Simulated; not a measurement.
# Bands, cutoff and cost in G0W0 for NaSnI2Br (perovskite-derived) (P4/mmm)

How do accuracy and time trade against each other in G0W0 on NaSnI2Br (perovskite-derived) (P4/mmm)?

Main program and level: unnamed code; G0W0 on PBE, plane waves, PAW.

### Step 1. Starting point

Symmetry: P4/mmm, No. 123, tetragonal system. The conventional cell has a = 6.202 Å, b = 6.202 Å, c = 5.739 Å, α = 90.00°, β = 90.00°, γ = 90.00°. Nearest to Na lie 8 I at 4.23 Å. Nearest to Sn lie 2 Br at 2.87 Å and 4 I at 3.10 Å. I has 2 Sn at 3.10 Å nearest. Nearest to Br lie 2 Sn at 2.87 Å. It derives from NaSnBr3. Farther neighbours and most contacts between anions are not listed.

The structure was relaxed with PBE-D3(BJ). The runs that relaxed it are not among those shown. Spin-orbit coupling is left out unless a step names it. The default PAW set here is soft_2. Its files were made with PBE.

### Step 2. 166 empty bands, screening to 48 eV

Now the one-shot GW correction: screening in the RPA, then the self-energy of the levels asked for.

Contents of input.yaml:

```yaml
crystal:
  lattice:
    - [6.2020574815, 0.0, 0.0]
    - [0.0, 6.2020574815, 0.0]
    - [0.0, 0.0, 5.7391919964]
  atoms:
    - { symbol: Na, position: [0.0, 0.0, 0.0] }
    - { symbol: Sn, position: [0.5, 0.5, 0.5] }
    - { symbol: I, position: [0.0, 0.5, 0.5] }
    - { symbol: Br, position: [0.5, 0.5, 0.0] }
    - { symbol: I, position: [0.5, 0.0, 0.5] }
kpoints:
  mp_grid: { grid: [2, 2, 2] }
hamiltonian:
  xc: pbe
scf:
  occupations: { method: fixed }
gw:
  n_empty_bands: 166
  ecut_chi: 48
  qp_bands: [v2, c2]
  qp_kpoints: band_edges
  screening: { model: contour_deformation }
```

The run is started by

```console
$ dft run input.yaml --threads 4 --pin off --max-ram 17510MiB --backend cpu --events-out ev --progress --plain --runs-dir out
```

Numbers of over 12 decimals in the logs are rounded to 6 here.

The program printed:

```text
Engine: dft, aarch64-unknown-linux-gnu
Pseudopotentials: kind: paw
Pseudopotential: Na, paw, valence charge 9, recommended cutoff 420 eV (normal), Na.paw
Pseudopotential: Sn, paw, valence charge 14, recommended cutoff 420 eV (normal), Sn.paw
Pseudopotential: I, paw, valence charge 17, recommended cutoff 420 eV (normal), I.paw
Pseudopotential: Br, paw, valence charge 7, recommended cutoff 420 eV (normal), Br.paw
Functional definition: PBE
  parameter kappa = 0.804
  parameter beta = 0.066725
  exchange = pbe_x(kappa = kappa, mu = beta*pi^2/3)
  correlation = pbe_c(beta = beta)
Crystal: 5 atoms, lattice volume = 220.761 Å³
Basis set: ecut = 420 eV, 4319 PW (Γ)
Bands: 39, of which v1, the nominal top of the filled ones, is band 32 counted from 1 (31 counted from 0)
Symmetry: 16 space group operations
Space group: P4/mmm (ITA 123), of the structure as read, at distance tolerance 6.0e-5 Å
k-points: 6 of 8
Non-local potential: Na, projectors of the file, l = 0: 3, l = 1: 2, l = 2: 1
Non-local potential: Sn, projectors of the file, l = 0: 2, l = 1: 2, l = 2: 2, l = 3: 2
Non-local potential: I, projectors of the file, l = 0: 2, l = 1: 2, l = 2: 2, l = 3: 2
Non-local potential: Br, projectors of the file, l = 0: 2, l = 1: 2, l = 2: 2
PAW form: soft (Blöchl's): semilocal exchange-correlation on the pseudo side does not see the compensation charge
PAW one-centre angular grid: Na, 110 points (default); XC on 64 Gauss nodes
PAW one-centre angular grid: Sn, 590 points (default); XC on 64 Gauss nodes
PAW one-centre angular grid: I, 590 points (default); XC on 64 Gauss nodes
PAW one-centre angular grid: Br, 110 points (default); XC on 64 Gauss nodes
Initial density: superposition of atomic densities (neutral atoms: chi_scale 0, normalization atom), corrected by the library's trained network
Initial wavefunctions: pseudopotential atomic-orbital guess
Functional: x = pbe(κ = 0.804, μ = 0.219515), c = pbe(β = 0.066725)
SCF iter   1: F=—  HF=-25322.391536 eV  |F-HF|=—  |Δ(HF+E_count)|=         —  Δρ=5.05e-3  dr2=9.35e-2  ethr=1.77e-3  ⟨swp⟩=5.0  Hψ=835  notcnv=0  defer=28
preconditioner: auto → Resta (q_TF=auto, 2.220 Å⁻¹)  ε∞=3.2  [insulator: Δε(μ)=0.212 eV  Ē_g=8.184 eV  n_scr=32 (ndim 8)  ℏωp=12.2 eV  f_vac=0.260  ε∞_Penn≈3.2]
SCF iter   2: F=—  HF=-25322.368996 eV  |F-HF|=—  |Δ(HF+E_count)|=   2.25e-2  Δρ=2.61e-3  dr2=2.37e-2  ethr=1.46e-4  ⟨swp⟩=2.8  Hψ=331  notcnv=0  defer=30
SCF iter   3: F=—  HF=-25322.363889 eV  |F-HF|=—  |Δ(HF+E_count)|=   5.11e-3  Δρ=4.21e-4  dr2=7.05e-4  ethr=3.70e-5  ⟨swp⟩=3.0  Hψ=355  notcnv=0  defer=30
SCF iter   4: F=—  HF=-25322.363872 eV  |F-HF|=—  |Δ(HF+E_count)|=   1.78e-5  Δρ=1.28e-4  dr2=8.19e-5  ethr=1.10e-6  ⟨swp⟩=2.0  Hψ=359  notcnv=0  defer=30
SCF iter   5: F=—  HF=-25322.363882 eV  |F-HF|=—  |Δ(HF+E_count)|=   9.87e-6  Δρ=4.31e-5  dr2=1.08e-5  ethr=1.28e-7  ⟨swp⟩=2.2  Hψ=350  notcnv=0  defer=30
SCF iter   6: F=—  HF=-25322.363885 eV  |F-HF|=—  |Δ(HF+E_count)|=   3.01e-6  Δρ=1.55e-5  dr2=1.19e-6  ethr=1.69e-8  ⟨swp⟩=2.0  Hψ=358  notcnv=0  defer=30
SCF iter   7: F=-25322.363885 eV  HF=-25322.363885 eV  |F-HF|=1.62e-8  |Δ(HF+E_count)|=   6.83e-7  Δρ=5.28e-6  dr2=8.16e-8  ethr=1.56e-10  ⟨swp⟩=11.5  Hψ=1364  notcnv=0
SCF 1 converged in 7 iterations: F = -25322.363885 eV  dr2 = 8.16e-8
  greatest PAW one-centre occupation: 0.999 electrons in one spin orbital (limit 2), on the Na atom at site 0 (counted from 0), in its partial waves of l = 0
NSCF: frozen V_eff on 6 k-points
G₀W₀ screening: q 1/6
[... further progress lines ...]
SCF converged after 7 iterations
Free energy (F): -25322.363885 eV
Harris-Foulkes:  -25322.363885 eV  (|F-HF|=1.62e-8)
Internal energy: -25322.363885 eV  (E = F + TS)
E sigma→0 (E₀):  -25322.363885 eV
Fermi energy:    4.223945 eV
--- Per-component energies (eV) ---
  E_band       = -1278.939992
  E_kinetic    = 817.336092
  E_local      = -8001.780777  (includes V_loc(G=0)·N_el)
  E_nonlocal   = -28.874860
  E_hartree    = 3836.928997
  E_xc         = -943.401799
  E_vxc        = -507.627091  (∫ρ·V_xc dr)
  E_paw        = -16273.606508  (= ΣΔE_a)
  E_vpaw       = -1231.847811  (= ΣTr[D̂ρ^β])
  E_aug_tail   = -0.000092  (compensation charges beyond the density's cutoff)
  E_ewald      = -4728.964939
  E_smearing   = -0.000000  (= −TS)
  E_closure    = 0.000000  (closes the sum)
  Σ components = -25322.363885   (vs F -25322.363885, Δ=0.00e0)
--- Band table (eV; the first three rows and the last of 6) ---
  k-point 0: bands = [... 28 lower, 1.6861, 1.7538, 1.7538, 1.7989, 4.8441, 8.0757, 8.1455, 8.5589, ... 3 higher]
  k-point 1: bands = [... 28 lower, 1.5794, 1.7607, 1.7607, 2.3534, 5.4372, 6.4995, 6.8447, 8.2811, ... 3 higher]
  k-point 2: bands = [... 28 lower, 1.5099, 1.5293, 1.7538, 2.4863, 5.0468, 6.1703, 7.1077, 8.4271, ... 3 higher]
  k-point 5: bands = [... 28 lower, 2.1224, 2.1224, 2.3072, 4.2239, 4.3529, 4.3529, 4.6404, 5.3137, ... 3 higher]
--- G₀W₀: contour deformation, 8 samples at zero and on the imaginary axis and 1 off it, 8 q-points, 166 empty bands' worth ---
  eigenvalues of the whole cell's RPA ε∞ on this k-mesh (on a slab, of 1 + 4πα/V) = 176.8278, 4424.4419, 4424.4419; static W/v taken at q = 0 is -0.000368
  bands read: the sum over 198 bands ends inside a degenerate multiplet in 2 slots, whose members it reads at an even weight; the widest, k=0: bands 198 to 199 (counted from 1) at 1/2 each
  gw.qp_kpoints: band_edges: 6 of 6 stored k-points solved, in 1 pass; an edge of the gap read off the rows below is read off those points alone
  `?` marks the rows in doubt; gw_qp.tsv's column doubts and the gw_qp event give each row's grounds
    ik  band        ε_KS         Σx   Σc(E_QP)       V_xc       Z   E_QP_lin       E_QP  E_QP is
     0    31      1.7538   -17.0049     2.7603   -13.8556  0.7361     1.3609     1.3649  root
     0    32      1.7989   -17.0491     2.8480   -13.7627  0.7334     1.3552     1.3606  root
     0    33      4.8441    -2.6465    -3.2085    -5.9234  0.8040     4.9126     4.9123  root
     0    34      8.0757    -4.1272    -3.7193    -7.9335  0.7767     8.1629     8.1626  root
     1    31      1.7607   -16.9254     2.7607   -13.7635  0.7342     1.3552     1.3595  root
     1    32      2.3534   -19.1828     2.5584   -16.4785  0.7344     2.2072     2.2075  root
     1    33      5.4372    -7.2919    -3.8016   -11.5857  0.7574     5.9355     5.9295  root
     1    34      6.4995    -4.9637    -3.3498    -8.7330  0.7799     6.9236     6.9190  root
     2    31      1.7538   -17.1317     2.8700   -13.8348  0.7321     1.3219     1.3269  root
     2    32      2.4863   -17.3762     2.1590   -15.0892  0.7456     2.3561     2.3583  root ?
     2    33      5.0468    -6.8391    -3.5677   -10.8096  0.7619     5.4532     5.4496  root
     2    34      6.1703    -5.5211    -3.2970    -9.2108  0.7791     6.5666     6.5629  root
     3    31      2.1083   -18.3617     2.9942   -14.9727  0.7362     1.7092     1.7135  root
     3    32      3.3796   -18.0543     1.9257   -16.1084  0.7512     3.3594     3.3594  root
     3    33      4.7721    -8.0711    -3.5263   -12.0353  0.7578     5.2140     5.2100  root
     3    34      5.1361    -8.1540    -3.6853   -12.3255  0.7577     5.6278     5.6223  root
     4    31      2.2897   -17.4411     2.6671   -14.4258  0.7432     1.9387     1.9416  root
     4    32      3.3065   -17.2432     1.7778   -15.4413  0.7559     3.2824     3.2824  root
     4    33      4.8629    -8.3725    -3.4958   -12.3179  0.7567     5.3168     5.3125  root
     4    34      4.8629    -8.3725    -3.4958   -12.3179  0.7567     5.3168     5.3125  root
     5    31      2.3072   -17.4937     2.6700   -14.4808  0.7434     1.9613     1.9644  root
     5    32      4.2239   -17.8084     1.5591   -16.3340  0.7530     4.3084     4.3085  root
     5    33      4.3529    -7.7883    -3.4903   -11.6879  0.7599     4.7643     4.7622  root
     5    34      4.3529    -7.7883    -3.4903   -11.6879  0.7599     4.7643     4.7622  root
```

Run time: 13 s. Hardware: 4 threads of Arm Neoverse V1, shared host; peak memory 1 GiB.

Numbers from this step:

```yaml
bands_summed: 198
rpa_eps_infinity_on_this_mesh_eigenvalues: 176.8, 4424, 4424
plane_waves_in_the_screening_matrix: 163
q_points_in_the_mesh: 8
g0w0_gap_on_the_mesh: 0.4537 eV
k_of_the_valence_top: -0.5, -0.5, -0.5
k_of_the_conduction_bottom: -0.5, -0.5, -0.5
starting_gap_on_the_mesh: 0.1290 eV
z_at_the_valence_top: 0.7530
z_at_the_conduction_bottom: 0.7599
least_direct_g0w0_gap_on_the_computed_points: 0.4537 eV
```

The gap on the mesh goes from 0.13 eV to 0.45 eV, a correction of +0.32 eV. Between the two edge states, bare exchange in place of the xc potential would open the gap by 5.37 eV, and correlation takes back 5.05 eV.

### Step 3. 658 empty bands, screening to 120 eV

Bands and screening cutoff are moved together, since each hides the error of the other.

input.yaml, as its differences from that of step 2:

```diff
@@ -18,4 +18,4 @@
 gw:
-  n_empty_bands: 166
-  ecut_chi: 48
+  n_empty_bands: 658
+  ecut_chi: 120.0
   qp_bands: [v2, c2]
```

The program printed:

```text
[...]
Crystal: 5 atoms, lattice volume = 220.761 Å³
Basis set: ecut = 420 eV, 4319 PW (Γ)
Bands: 39, of which v1, the nominal top of the filled ones, is band 32 counted from 1 (31 counted from 0)
[... 1 set-up line left out ...]
[...]
k-points: 6 of 8
[...]
SCF iter   1: F=—  HF=-25322.391536 eV  |F-HF|=—  |Δ(HF+E_count)|=         —  Δρ=5.05e-3  dr2=9.35e-2  ethr=1.77e-3  ⟨swp⟩=5.0  Hψ=835  notcnv=0  defer=28
[...]
SCF iter   7: F=-25322.363885 eV  HF=-25322.363885 eV  |F-HF|=1.62e-8  |Δ(HF+E_count)|=   6.83e-7  Δρ=5.28e-6  dr2=8.16e-8  ethr=1.56e-10  ⟨swp⟩=11.5  Hψ=1364  notcnv=0
SCF 1 converged in 7 iterations: F = -25322.363885 eV  dr2 = 8.16e-8
[...]
NSCF: frozen V_eff on 6 k-points
G₀W₀ screening: q 1/6
[... further progress lines ...]
SCF converged after 7 iterations
Free energy (F): -25322.363885 eV
[...]
Internal energy: -25322.363885 eV  (E = F + TS)
E sigma→0 (E₀):  -25322.363885 eV
Fermi energy:    4.223945 eV
[...]
--- Band table (eV; the first three rows and the last of 6) ---
  k-point 0: bands = [... 28 lower, 1.6861, 1.7538, 1.7538, 1.7989, 4.8441, 8.0757, 8.1455, 8.5589, ... 3 higher]
  k-point 1: bands = [... 28 lower, 1.5794, 1.7607, 1.7607, 2.3534, 5.4372, 6.4995, 6.8447, 8.2811, ... 3 higher]
  k-point 2: bands = [... 28 lower, 1.5099, 1.5293, 1.7538, 2.4863, 5.0468, 6.1703, 7.1077, 8.4271, ... 3 higher]
  k-point 5: bands = [... 28 lower, 2.1224, 2.1224, 2.3072, 4.2239, 4.3529, 4.3529, 4.6404, 5.3137, ... 3 higher]
[...]
0    31      1.7538   -17.0049     2.3413   -13.8556  0.7316     0.9281     0.9458  root
     0    32      1.7989   -17.0491     2.4266   -13.7627  0.7279     0.9220     0.9392  root
     0    33      4.8441    -2.6465    -3.2982    -5.9234  0.8034     4.8228     4.8227  root
     0    34      8.0757    -4.1272    -3.8921    -7.9335  0.7733     7.9902     7.9898  root
     1    31      1.7607   -16.9254     2.3421   -13.7635  0.7294     0.9239     0.9409  root
     1    32      2.3534   -19.1828     2.0717   -16.4785  0.7280     1.7095     1.7209  root
     1    33      5.4372    -7.2919    -4.1437   -11.5857  0.7542     5.5881     5.5874  root
     1    34      6.4995    -4.9637    -3.5716    -8.7330  0.7774     6.6980     6.6971  root
[...]
5    31      2.3072   -17.4937     2.2062   -14.4808  0.7375     1.4871     1.5006  root
     5    32      4.2239   -17.8084     0.9611   -16.3340  0.7468     3.7088     3.7106  root
     5    33      4.3529    -7.7883    -3.8325   -11.6879  0.7579     4.4201     4.4200  root
     5    34      4.3529    -7.7883    -3.8325   -11.6879  0.7579     4.4201     4.4200  root
```

Elapsed: 2.4 min, on 4 threads; peak memory 3.6 GiB; 9.4 min of CPU time.

Numbers from this step:

- bands summed: 690
- RPA ε∞ on this mesh (eigenvalues): 173.5, 4411, 4411
- plane waves in the screening matrix: 691
- q-points in the mesh: 8
- G0W0 gap on the mesh: 0.7095 eV
- k of the valence top: -0.5, -0.5, -0.5
- k of the conduction bottom: -0.5, -0.5, -0.5
- starting gap on the mesh: 0.1290 eV
- Z at the valence top: 0.7468
- Z at the conduction bottom: 0.7579
- least direct G0W0 gap on the computed points: 0.7095 eV

Against the run with 2×2×2 mesh, 166 empty bands, screening to 48 eV, the gap moves by +0.26 eV.

### Step 4. The runs together

Times are wall times on 4 threads of Arm Neoverse V1, shared host, good to a factor of about two.

```csv
mesh,files,frequency,bands summed,cutoff (eV),start (eV),G0W0 (eV),time,host memory (GiB)
2×2×2,default PAW,contour deformation,198,48,0.129,0.454,13 s,1.0
2×2×2,default PAW,contour deformation,690,120,0.129,0.709,2.4 min,3.6
```

How the two edges are built up, in eV (the quasiparticle level is the starting level plus Σx plus Σc less Vxc):

```csv
run,edge,start,Σx,Σc,Vxc,Z,QP
198 bands,valence top,4.22,-17.81,1.56,-16.33,0.75,4.31
198 bands,conduction bottom,4.35,-7.79,-3.49,-11.69,0.76,4.76
690 bands,valence top,4.22,-17.81,0.96,-16.33,0.75,3.71
690 bands,conduction bottom,4.35,-7.79,-3.83,-11.69,0.76,4.42
```

### Step 5. Results

| Item | Value |
| --- | --- |
| 198 bands, 48 eV | 0.454 eV |
| 690 bands, 120 eV | 0.709 eV |
| estimated limit in bands and cutoff | 0.81 eV |
| mesh and start | 2×2×2, PBE |

**Reading.** A line in one over the bands through the two rungs gives 0.81 eV, +0.10 eV from the top rung; with two points alone it is an unchecked estimate. The rungs stand 0.36 eV (198 bands) and 0.10 eV (690 bands) from it. From 198 to 690 bands the gap moves by +0.26 eV while the time grows 11-fold. Σc changes by −0.60 eV at the valence top and −0.34 eV at the conduction bottom, so the levels themselves move more than the gap between them. The 2×2×2 mesh is coarse for this cell (its supercell is 11 Å along the shortest edge). The RPA ε∞ on it, from the PBE start, is 173.50 and 4410.92; such meshes misread the long-range screening, most where the gap is narrow. On this mesh the RPA ε∞ passes 90, more than nearly any semiconductor shows; a coarse mesh does this where one point with a narrow direct gap carries much weight. The screening is then too strong, and the G0W0 gap should not be taken as the material's. The many-body steps are scalar-relativistic: spin-orbit coupling is not in them.

[Paths, hosts, dates, memory and timing lines, banners, echoed tables and standing remarks are left out of the program output.]

[Logs are printed without paths, hosts, clocks, repeated set-up lines and the standing remarks that a program may print on its own settings, such as how far it seeks lower states.]

[Runs of the session that timed out or met a known fault of the program may be left out.]

[Cells called generated may have been cut or substituted from an entry of the Crystallography Open Database or the Materials Project.]

[Hosts, paths, dates, database ids (printed as entryN), source tags and the programs' standing remarks are cut or masked in the printed files.]
